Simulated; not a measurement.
# A defect in a wire: armchair graphene nanoribbon (N = 4, H edges), Si in place of one edge or surface C, part 3 of 4

Wanted: the relaxed defect and the transmission past it, beside the channels of the perfect wire.

DFT PBE, plane waves, PAW; relaxation of a wire's period (the session's first sound run).

So far. Step 2 (Relaxing the period): The cell's length comes to 4.324 Å with spin left out. Step 3 (The perfect wire): At the computed energy nearest the Fermi level there are 0 channels a spin; the gap is 2.46 eV.

## 4. Relaxation of the scattering region

This step: DFT PBE, plane waves, PAW; relaxation of a junction in a wire, ends held.

System of this step: armchair graphene nanoribbon (N = 4, H edges), Si in place of one edge or surface C. The cell holds 84 atoms: 55 C, 28 H and 1 Si. Its edges and angles: a = 12.543 Å, b = 7.000 Å, c = 30.267 Å, α = 90.0°, β = 90.0°, γ = 90.0°. Regions: held atoms, 48 atoms (32 C and 16 H); free atoms, 36 atoms (23 C, 12 H and 1 Si). Vacuum lies along a and b. The structure's axis is c.

36 atoms at the defect are free to relax, while 48 stay where the perfect wire has them, so that the ends still repeat as a lead. The cutoff is set under the files' recommended one to save time.

Contents of input.yaml:

```yaml
crystal:
  lattice:
    - [12.543, 0.0, 0.0]
    - [0.0, 7.0, 0.0]
    - [0.0, 0.0, 30.2674500853]
  atoms:
    - { symbol: C, position: [0.354757898, 0.5, 0.001179639] }
    - { symbol: C, position: [0.548978842, 0.5, 0.999903585] }
    - { symbol: C, position: [0.354757898, 0.5, 0.046439409] }
    - { symbol: C, position: [0.548978842, 0.5, 0.047715463] }
    - { symbol: H, position: [0.721727157, 0.5, 0.055671512] }
    - { symbol: H, position: [0.27823797, 0.5, 0.063376107] }
    - { symbol: C, position: [0.450986285, 0.5, 0.071332156] }
    - { symbol: C, position: [0.645207229, 0.5, 0.07260821] }
    - { symbol: C, position: [0.450986285, 0.5, 0.119144034] }
    - { symbol: C, position: [0.645207229, 0.5, 0.11786798] }
    - { symbol: H, position: [0.27823797, 0.5, 0.127100083] }
    - { symbol: H, position: [0.721727157, 0.5, 0.134804679] }
    - { symbol: C, position: [0.354757898, 0.5, 0.144036782] }
    - { symbol: C, position: [0.548978842, 0.5, 0.142760728] }
    - { symbol: C, position: [0.354757898, 0.5, 0.189296552] }
    - { symbol: C, position: [0.548978842, 0.5, 0.190572605] }
    - { symbol: H, position: [0.721727157, 0.5, 0.198528655] }
    - { symbol: H, position: [0.27823797, 0.5, 0.20623325] }
    - { symbol: C, position: [0.450986285, 0.5, 0.214189299] }
    - { symbol: C, position: [0.645207229, 0.5, 0.215465353] }
    - { symbol: C, position: [0.450986285, 0.5, 0.262001177] }
    - { symbol: C, position: [0.645207229, 0.5, 0.260725123] }
    - { symbol: H, position: [0.27823797, 0.5, 0.269957226] }
    - { symbol: H, position: [0.721727157, 0.5, 0.277661821] }
    - { symbol: C, position: [0.354757898, 0.5, 0.286893925] }
    - { symbol: C, position: [0.548978842, 0.5, 0.285617871] }
    - { symbol: C, position: [0.354757898, 0.5, 0.332153694] }
    - { symbol: C, position: [0.548978842, 0.5, 0.333429748] }
    - { symbol: H, position: [0.721727157, 0.5, 0.341385798] }
    - { symbol: H, position: [0.27823797, 0.5, 0.349090393] }
    - { symbol: C, position: [0.450986285, 0.5, 0.357046442] }
    - { symbol: C, position: [0.645207229, 0.5, 0.358322496] }
    - { symbol: C, position: [0.450986285, 0.5, 0.40485832] }
    - { symbol: C, position: [0.645207229, 0.5, 0.403582266] }
    - { symbol: H, position: [0.27823797, 0.5, 0.412814369] }
    - { symbol: H, position: [0.721727157, 0.5, 0.420518964] }
    - { symbol: C, position: [0.354757898, 0.5, 0.429751067] }
    - { symbol: C, position: [0.548978842, 0.5, 0.428475014] }
    - { symbol: C, position: [0.354757898, 0.5, 0.475010837] }
    - { symbol: C, position: [0.548978842, 0.5, 0.476286891] }
    - { symbol: H, position: [0.721727157, 0.5, 0.484242941] }
    - { symbol: H, position: [0.27823797, 0.5, 0.491947536] }
    - { symbol: C, position: [0.450986285, 0.5, 0.499903585] }
    - { symbol: C, position: [0.645207229, 0.5, 0.501179639] }
    - { symbol: C, position: [0.450986285, 0.5, 0.547715463] }
    - { symbol: Si, position: [0.645207229, 0.571428571, 0.546439409], spin: 0.3 }
    - { symbol: H, position: [0.27823797, 0.5, 0.555671512] }
    - { symbol: H, position: [0.721727157, 0.5, 0.563376107] }
    - { symbol: C, position: [0.354757898, 0.5, 0.57260821] }
    - { symbol: C, position: [0.548978842, 0.5, 0.571332156] }
    - { symbol: C, position: [0.354757898, 0.5, 0.61786798] }
    - { symbol: C, position: [0.548978842, 0.5, 0.619144034] }
    - { symbol: H, position: [0.721727157, 0.5, 0.627100083] }
    - { symbol: H, position: [0.27823797, 0.5, 0.634804679] }
    - { symbol: C, position: [0.450986285, 0.5, 0.642760728] }
    - { symbol: C, position: [0.645207229, 0.5, 0.644036782] }
    - { symbol: C, position: [0.450986285, 0.5, 0.690572605] }
    - { symbol: C, position: [0.645207229, 0.5, 0.689296552] }
    - { symbol: H, position: [0.27823797, 0.5, 0.698528655] }
    - { symbol: H, position: [0.721727157, 0.5, 0.70623325] }
    - { symbol: C, position: [0.354757898, 0.5, 0.715465353] }
    - { symbol: C, position: [0.548978842, 0.5, 0.714189299] }
    - { symbol: C, position: [0.354757898, 0.5, 0.760725123] }
    - { symbol: C, position: [0.548978842, 0.5, 0.762001177] }
    - { symbol: H, position: [0.721727157, 0.5, 0.769957226] }
    - { symbol: H, position: [0.27823797, 0.5, 0.777661821] }
    - { symbol: C, position: [0.450986285, 0.5, 0.785617871] }
    - { symbol: C, position: [0.645207229, 0.5, 0.786893925] }
    - { symbol: C, position: [0.450986285, 0.5, 0.833429748] }
    - { symbol: C, position: [0.645207229, 0.5, 0.832153694] }
    - { symbol: H, position: [0.27823797, 0.5, 0.841385798] }
    - { symbol: H, position: [0.721727157, 0.5, 0.849090393] }
    - { symbol: C, position: [0.354757898, 0.5, 0.858322496] }
    - { symbol: C, position: [0.548978842, 0.5, 0.857046442] }
    - { symbol: C, position: [0.354757898, 0.5, 0.903582266] }
    - { symbol: C, position: [0.548978842, 0.5, 0.90485832] }
    - { symbol: H, position: [0.721727157, 0.5, 0.912814369] }
    - { symbol: H, position: [0.27823797, 0.5, 0.920518964] }
    - { symbol: C, position: [0.450986285, 0.5, 0.928475014] }
    - { symbol: C, position: [0.645207229, 0.5, 0.929751067] }
    - { symbol: C, position: [0.450986285, 0.5, 0.976286891] }
    - { symbol: C, position: [0.645207229, 0.5, 0.975010837] }
    - { symbol: H, position: [0.27823797, 0.5, 0.984242941] }
    - { symbol: H, position: [0.721727157, 0.5, 0.991947536] }
magnetization:
  spin_polarized: true
kpoints:
  mp_grid: { grid: [1, 1, 1] }
scf:
  occupations: { method: fermi_dirac, width: 0.1 }
hamiltonian:
  xc: pbe
relax:
  constraints:
    - { sites: [0, 1, 2, 3, 4, 5, 6, 7, 8, 9, 10, 11, 12, 13, 14, 15, 16, 17, 18, 19, 20, 21, 22, 23, 60, 61, 62, 63, 64, 65, 66, 67, 68, 69, 70, 71, 72, 73, 74, 75, 76, 77, 78, 79, 80, 81, 82, 83] }
  f_tol: 0.07
  max_steps: 30
basis:
  ecutwfc: "340 eV"
```

Command:

```console
> dft run input.yaml --threads 8 --pin off --max-ram 16384MiB --backend cpu --events-out ev --progress --plain --runs-dir out
```

Numbers of over 12 decimals in the logs are rounded to 6 here.

The program printed:

```text
[...]
Crystal: 84 atoms, lattice volume = 2657.512 Å³
Basis set: ecut = 340 eV, 37915 PW (Γ), exchange–correlation on 160×90×384 points (8 copies of the dense FFT grid, shifted against one another)
Bands: 211, of which v1, the nominal top of the filled ones, is band 126 counted from 1 (125 counted from 0)
Symmetry: 1 space group operations
[...]
k-points: 1
[...]
Starting moments: Σ|m| = 0.3 μB on 1 of 84 sites
[...]
SCF iter   1: F=—  HF=-14922.851040 eV  |F-HF|=—  |Δ(HF+E_count)|=         —  Δρ=3.46e-2 (↑3.45e-2 ↓3.46e-2)  dr2=1.39e2  dr2_m=7.76e-3  M=0.000 μB ∫|m|=0.049 μB  β_m=0.30  ethr=3.10e-3  ⟨swp⟩=8.0  Hψ=2184  notcnv=0  defer=75
[...]
spin=Collinear: Resta preconditioning applied to the charge; magnetization (m = ρ↑ − ρ↓) channel mixes plain (no charge-response kernel on spin).
SCF iter   2: F=—  HF=-14886.344898 eV  |F-HF|=—  |Δ(HF+E_count)|=    3.65e1  Δρ=2.11e-2 (↑2.10e-2 ↓2.11e-2)  dr2=4.43e1  dr2_m=3.79e-3  M=0.000 μB ∫|m|=0.052 μB  β_m=0.30  ethr=3.10e-3  ⟨swp⟩=3.0  Hψ=792  notcnv=0  defer=142
[...]
SCF iter   7: F=—  HF=-14870.151168 eV  |F-HF|=—  |Δ(HF+E_count)|=   2.35e-3  Δρ=1.72e-4 (↑1.62e-4 ↓1.72e-4)  dr2=1.25e-3  dr2_m=1.59e-4  M=0.000 μB ∫|m|=0.022 μB  β_m=0.30  ethr=4.10e-6  ⟨swp⟩=3.0  Hψ=534  notcnv=0  defer=140
[...]
spin-set hold released at iteration 7 (site moments contracting): the magnetisation degrees of freedom join the quasi-Newton model from the next iteration; the mixer history was flushed
SCF iter   8: F=—  HF=-14870.151550 eV  |F-HF|=—  |Δ(HF+E_count)|=   3.82e-4  Δρ=1.21e-4 (↑1.17e-4 ↓1.21e-4)  dr2=5.48e-4  dr2_m=8.91e-5  M=0.000 μB ∫|m|=0.019 μB  β_m=0.59  ethr=4.94e-7  ⟨swp⟩=1.0  Hψ=282  notcnv=0  defer=140
[...]
SCF iter  13: F=-14870.152156 eV  HF=-14870.152156 eV  |F-HF|=1.36e-7  |Δ(HF+E_count)|=   2.24e-6  Δρ=3.09e-6 (↑2.97e-6 ↓3.09e-6)  dr2=4.86e-7  dr2_m=1.82e-7  M=0.000 μB ∫|m|=0.003 μB  ethr=1.67e-10  ⟨swp⟩=3.0  Hψ=680  notcnv=0
WARN: the starting moments were not kept: the SCF closed with an absolute magnetisation of 2.5e-3 μB, where they sum to 0.3 μB in size (1 site). That is at most 0.1 of that sum. Measured as dr2_m measures the in/out step, that magnetisation stands 3.1e-7 eV from none, at or under the dr2_threshold of 1.0e-4 eV: it is no larger than a step whose dr2_m would equal this threshold. The system may hold no moment; this SCF [...]
SCF 1 converged in 13 iterations: F = -14870.152156 eV  dr2 = 4.86e-7
[...]
relax step   1: F+E_penalty+E_count = -14870.15215571 eV  Δ(F+E_penalty+E_count) = +0.000e0 eV  max|allowed force component| = 1.663e1 eV/Å  Δτ_max = 0.0000 Å  (13 SCF iters, dr2 threshold 1.00e-4 eV, accepted)
[...]
Starting moments: Σ|m| = 0.3 μB on 1 of 84 sites; this step starts from the density that it was given
[...]
SCF iter   6: F=-14873.871508 eV  HF=-14873.871536 eV  |F-HF|=2.80e-5  |Δ(HF+E_count)|=   3.14e-6  Δρ=2.05e-5 (↑2.02e-5 ↓2.05e-5)  dr2=5.45e-5  dr2_m=1.66e-7  M=0.000 μB ∫|m|=0.002 μB  ethr=3.97e-8  ⟨swp⟩=3.0  Hψ=1362  notcnv=0
the starting moments were not kept: the SCF closed with an absolute magnetisation of 2.2e-3 μB, where they sum to 0.3 μB in size (1 site). That is at most 0.1 of that sum. Measured as dr2_m measures the in/out step, that magnetisation stands 2.5e-7 eV from none, at or under the dr2_threshold of 1.0e-4 eV: it is no larger than a step whose dr2_m would equal this threshold.
SCF 2 converged in 6 iterations: F = -14873.871508 eV  dr2 = 5.45e-5
[...]
relax step   2: F+E_penalty+E_count = -14873.87150845 eV  Δ(F+E_penalty+E_count) = -3.719e0 eV  max|allowed force component| = 7.015e0 eV/Å  Δτ_max = 0.1977 Å  (6 SCF iters, dr2 threshold 1.00e-4 eV, accepted)
[...]
SCF iter   6: F=-14875.261171 eV  HF=-14875.261204 eV  |F-HF|=3.23e-5  |Δ(HF+E_count)|=   2.25e-5  Δρ=2.22e-5 (↑2.11e-5 ↓2.22e-5)  dr2=6.34e-5  dr2_m=1.79e-7  M=0.000 μB ∫|m|=0.001 μB  ethr=3.97e-8  ⟨swp⟩=2.0  Hψ=1162  notcnv=0
[...]
SCF 3 converged in 6 iterations: F = -14875.261171 eV  dr2 = 6.34e-5
[...]
relax step   3: F+E_penalty+E_count = -14875.26117144 eV  Δ(F+E_penalty+E_count) = -1.390e0 eV  max|allowed force component| = 1.782e0 eV/Å  Δτ_max = 0.1947 Å  (6 SCF iters, dr2 threshold 1.00e-4 eV, accepted)
[... from here on, the SCF cycles and remarks between the steps are left out ...]
relax step   4: F+E_penalty+E_count = -14875.70641776 eV  Δ(F+E_penalty+E_count) = -4.452e-1 eV  max|allowed force component| = 6.387e-1 eV/Å  Δτ_max = 0.1948 Å  (7 SCF iters, dr2 threshold 1.00e-4 eV, accepted)
relax step   5: F+E_penalty+E_count = -14875.92010821 eV  Δ(F+E_penalty+E_count) = -2.137e-1 eV  max|allowed force component| = 4.514e-1 eV/Å  Δτ_max = 0.1947 Å  (9 SCF iters, dr2 threshold 2.63e-5 eV, accepted)
relax step   6: F+E_penalty+E_count = -14876.06167305 eV  Δ(F+E_penalty+E_count) = -1.416e-1 eV  max|allowed force component| = 1.983e-1 eV/Å  Δτ_max = 0.2000 Å  (8 SCF iters, dr2 threshold 2.62e-5 eV, accepted)
relax step   7: F+E_penalty+E_count = -14876.09864727 eV  Δ(F+E_penalty+E_count) = -3.697e-2 eV  max|allowed force component| = 3.181e-1 eV/Å  Δτ_max = 0.1947 Å  (8 SCF iters, dr2 threshold 7.58e-6 eV, accepted)
relax step   8: F+E_penalty+E_count = -14876.11115689 eV  Δ(F+E_penalty+E_count) = -1.251e-2 eV  max|allowed force component| = 1.623e-1 eV/Å  Δτ_max = 0.1017 Å  (6 SCF iters, dr2 threshold 1.95e-5 eV, accepted)
relax step   9: F+E_penalty+E_count = -14876.12699410 eV  Δ(F+E_penalty+E_count) = -1.584e-2 eV  max|allowed force component| = 1.050e-1 eV/Å  Δτ_max = 0.1994 Å  (9 SCF iters, dr2 threshold 6.85e-6 eV, accepted)
relax step  10: F+E_penalty+E_count = -14876.14030894 eV  Δ(F+E_penalty+E_count) = -1.331e-2 eV  max|allowed force component| = 1.459e-1 eV/Å  Δτ_max = 0.1951 Å  (13 SCF iters, accepted)
relax step  11: F+E_penalty+E_count = -14876.14758392 eV  Δ(F+E_penalty+E_count) = -7.275e-3 eV  max|allowed force component| = 1.206e-1 eV/Å  Δτ_max = 0.1950 Å  (9 SCF iters, dr2 threshold 8.91e-6 eV, accepted)
relax step  12: F+E_penalty+E_count = -14876.15210835 eV  Δ(F+E_penalty+E_count) = -4.524e-3 eV  max|allowed force component| = 1.111e-1 eV/Å  Δτ_max = 0.1284 Å  (8 SCF iters, dr2 threshold 9.92e-6 eV, accepted)
[...]
atom  11  H     -0.04245575     0.00023788    -0.02366603
  atom  12  H      0.04013175    -0.00007595     0.02451101
  atom  13  C      0.02049222     0.00148265    -0.01788539
  atom  14  C     -0.01088749     0.00760576     0.00229276
  atom  15  C      0.03349306    -0.00445662     0.00684713
  atom  16  C     -0.00793373     0.00448419     0.00447580
  atom  17  H      0.04225533    -0.00542528    -0.03009411
  atom  18  H     -0.04182503     0.00082890     0.02508339
  atom  19  C     -0.02467852    -0.06931962    -0.01700418
  atom  20  C      0.01383601    -0.03784967    -0.03041667
  atom  21  C     -0.10166695     0.07552806    -0.14650324
  atom  22  C      0.06445513    -0.00553551    -0.25395024
  atom  23  H      0.01177594     0.00012601     0.04487095
  atom  24  H      0.01275272     0.02523735    -0.00110100
  atom  25  C     -0.00202144     0.00183130    -0.00122184
  atom  26  C      0.00351217    -0.00481532     0.01715461
  atom  27  C      0.00283283    -0.00022915    -0.00214972
  atom  28  C      0.03963617     0.00418935     0.01193599
  atom  29  H     -0.01572124     0.00814868    -0.00254781
  atom  30  H      0.00177284    -0.00100875     0.00419317
  atom  31  C      0.00479475     0.00170224     0.00111719
  atom  32  C     -0.01100468    -0.00837505    -0.02263517
  atom  33  C     -0.00070470     0.00229954     0.00298017
  atom  34  C      0.02232576    -0.00109805     0.02025565
  atom  35  H      0.03085434     0.00217365     0.01101503
  atom  36  H     -0.06865170     0.00411369    -0.04111003
  atom  37  C     -0.00772939    -0.00521061    -0.01405886
  atom  38  C     -0.00325723    -0.00432657    -0.00738391
  atom  39  C     -0.00891972    -0.00664334     0.01828381
  atom  40  C     -0.01647095     0.00174830     0.00432344
[...]
atom  73  C      0.02360676     0.00009537    -0.01463489
  atom  74  C     -0.01400680     0.00044410     0.00604787
  atom  75  C      0.02853279    -0.00056492     0.01036738
  atom  76  C     -0.00438681    -0.00051849     0.00122621
  atom  77  H      0.04260200     0.00016686    -0.02287311
  atom  78  H     -0.04056470     0.00000257     0.02458598
  atom  79  C      0.00925085     0.00016070     0.00187021
  atom  80  C     -0.02206264     0.00005950    -0.01504611
  atom  81  C      0.00437863    -0.00015387     0.00366729
  atom  82  C     -0.02774042    -0.00014234     0.00920490
  atom  83  H     -0.04244988    -0.00002831    -0.02297570
  atom  84  H      0.04053527    -0.00001422     0.02441198
  max |Σ_I F_I| component: 1.63e-5 eV/Å
--- Relaxed structure (17 steps of the walk, 17 accepted, 0 SCFs on fresh bases) ---
  F+E_penalty+E_count = -14876.16907547 eV   max|allowed force component| = 6.865e-2 eV/Å
  atoms:
    - { symbol: C, position: [0.354757898, 0.500000, 0.001179639] }
    - { symbol: C, position: [0.548978842, 0.500000, 0.999903585] }
    - { symbol: C, position: [0.354757898, 0.500000, 0.046439409] }
    - { symbol: C, position: [0.548978842, 0.500000, 0.047715463] }
    - { symbol: H, position: [0.721727157, 0.500000, 0.055672] }
    - { symbol: H, position: [0.27823797, 0.500000, 0.063376107] }
    - { symbol: C, position: [0.450986, 0.500000, 0.071332156] }
    - { symbol: C, position: [0.645207229, 0.500000, 0.072608] }
    - { symbol: C, position: [0.450986, 0.500000, 0.119144034] }
    - { symbol: C, position: [0.645207229, 0.500000, 0.11786798] }
    - { symbol: H, position: [0.27823797, 0.500000, 0.127100083] }
    - { symbol: H, position: [0.721727157, 0.500000, 0.134804679] }
    - { symbol: C, position: [0.354757898, 0.500000, 0.144037] }
    - { symbol: C, position: [0.548978842, 0.500000, 0.142760728] }
    - { symbol: C, position: [0.354757898, 0.500000, 0.189296552] }
    - { symbol: C, position: [0.548978842, 0.500000, 0.190573] }
    - { symbol: H, position: [0.721727157, 0.500000, 0.198529] }
    - { symbol: H, position: [0.27823797, 0.500000, 0.206233] }
    - { symbol: C, position: [0.450986, 0.500000, 0.214189299] }
    - { symbol: C, position: [0.645207229, 0.500000, 0.215465353] }
    - { symbol: C, position: [0.450986, 0.500000, 0.262001177] }
    - { symbol: C, position: [0.645207229, 0.500000, 0.260725123] }
    - { symbol: H, position: [0.27823797, 0.500000, 0.269957226] }
    - { symbol: H, position: [0.721727157, 0.500000, 0.277661821] }
    - { symbol: C, position: [0.354842, 0.503346, 0.286968] }
    - { symbol: C, position: [0.548977, 0.501793, 0.285304] }
    - { symbol: C, position: [0.355628, 0.513720, 0.332214] }
    - { symbol: C, position: [0.549934, 0.511173, 0.332781] }
    - { symbol: H, position: [0.722919, 0.490185, 0.339666] }
    - { symbol: H, position: [0.279536, 0.518663, 0.349567] }
    - { symbol: C, position: [0.452580, 0.521348, 0.356587] }
    - { symbol: C, position: [0.647437, 0.511717, 0.356729] }
    - { symbol: C, position: [0.454655, 0.541023, 0.404057] }
    - { symbol: C, position: [0.649178, 0.537039, 0.401465] }
    - { symbol: H, position: [0.282555, 0.529977, 0.414954] }
    - { symbol: H, position: [0.725768, 0.532232, 0.418540] }
    - { symbol: C, position: [0.360926, 0.541317, 0.430333] }
    - { symbol: C, position: [0.553720, 0.559844, 0.426211] }
    - { symbol: C, position: [0.366752, 0.548189, 0.475564] }
    - { symbol: C, position: [0.559126, 0.592914, 0.473395] }
    - { symbol: H, position: [0.720871, 0.698526, 0.468067] }
    - { symbol: H, position: [0.291791, 0.539817, 0.493597] }
    - { symbol: C, position: [0.464277, 0.567872, 0.499343] }
    - { symbol: C, position: [0.658917, 0.653710, 0.491058] }
    - { symbol: C, position: [0.463097, 0.559874, 0.547608] }
    - { symbol: Si, position: [0.677205, 0.650827, 0.547685] }
    - { symbol: H, position: [0.290991, 0.514633, 0.552935] }
    - { symbol: H, position: [0.775053, 0.718156, 0.570436] }
    - { symbol: C, position: [0.365518, 0.528208, 0.571055] }
    - { symbol: C, position: [0.556204, 0.574283, 0.574368] }
    - { symbol: C, position: [0.360341, 0.513316, 0.616241] }
    - { symbol: C, position: [0.551958, 0.541688, 0.621012] }
    - { symbol: H, position: [0.724440, 0.532589, 0.628436] }
    - { symbol: H, position: [0.282377, 0.491678, 0.631402] }
    - { symbol: C, position: [0.453128, 0.518863, 0.643122] }
    - { symbol: C, position: [0.648023, 0.528063, 0.645706] }
    - { symbol: C, position: [0.451211, 0.503776, 0.690660] }
    - { symbol: C, position: [0.646736, 0.505630, 0.690461] }
    - { symbol: H, position: [0.278409, 0.501900, 0.698236] }
    - { symbol: H, position: [0.722319, 0.494266, 0.707924] }
    - { symbol: C, position: [0.354757898, 0.500000, 0.715465] }
[...]
- { symbol: H, position: [0.721727157, 0.500000, 0.769957226] }
    - { symbol: H, position: [0.27823797, 0.500000, 0.777662] }
    - { symbol: C, position: [0.450986, 0.500000, 0.785618] }
    - { symbol: C, position: [0.645207229, 0.500000, 0.786894] }
    - { symbol: C, position: [0.450986, 0.500000, 0.833429748] }
    - { symbol: C, position: [0.645207229, 0.500000, 0.832153694] }
    - { symbol: H, position: [0.27823797, 0.500000, 0.841385798] }
    - { symbol: H, position: [0.721727157, 0.500000, 0.849090] }
    - { symbol: C, position: [0.354757898, 0.500000, 0.858322496] }
    - { symbol: C, position: [0.548978842, 0.500000, 0.857046442] }
    - { symbol: C, position: [0.354757898, 0.500000, 0.903582266] }
    - { symbol: C, position: [0.548978842, 0.500000, 0.904858] }
    - { symbol: H, position: [0.721727157, 0.500000, 0.912814369] }
    - { symbol: H, position: [0.27823797, 0.500000, 0.920518964] }
    - { symbol: C, position: [0.450986, 0.500000, 0.928475014] }
    - { symbol: C, position: [0.645207229, 0.500000, 0.929751067] }
    - { symbol: C, position: [0.450986, 0.500000, 0.976286891] }
    - { symbol: C, position: [0.645207229, 0.500000, 0.975010837] }
    - { symbol: H, position: [0.27823797, 0.500000, 0.984242941] }
    - { symbol: H, position: [0.721727157, 0.500000, 0.991947536] }
[key lines of the parts left out:]
SCF converged after 11 iterations
Magnetization: -0.0000 μB (126.0000 up, 126.0000 down)
Free energy (F): -14876.169075 eV
Fermi energy:    -1.508642 eV
```

Wall time 3 min (8 threads of Arm Neoverse V1, shared host); peak memory 2.7 GiB; 23 min of CPU time.

(Continued in part 4 of 4.)

[Logs are printed without paths, hosts, clocks, repeated set-up lines and the standing remarks that a program may print on its own settings, such as how far it seeks lower states.]

[Hosts, paths, dates, database ids (printed as entryN), source tags and the programs' standing remarks are cut or masked in the printed files.]
